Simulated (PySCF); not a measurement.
Gas-phase reaction: GeCl2 + 2 I2 → GeI2 + 2 ICl

Method: PySCF energies plus ideal-gas RRHO corrections (1 bar). † marks an energy on the PBE0/def2-TZVP geometry and frequencies. MP2 freezes the core. All species are closed-shell singlets. I: scalar-relativistic def2 core potential, no spin-orbit coupling. Ge: all electrons, no relativistic terms. MP2 isn't extrapolated to the basis-set limit.

| level | ΔH°(298 K), kJ |
|---|---|
| M06-2X/def2-TZVP† | 136 |
| MP2/def2-SVP† | 144 |
| r2SCAN/def2-TZVP† | ___ |
| LDA/def2-TZVP† | 119 |
| ωB97M-V/def2-TZVP† | ___ |

### Question
What belongs in the gaps?

### Answer

- r2SCAN/def2-TZVP†, ΔH°(298 K), kJ: 129
- ωB97M-V/def2-TZVP†, ΔH°(298 K), kJ: 135
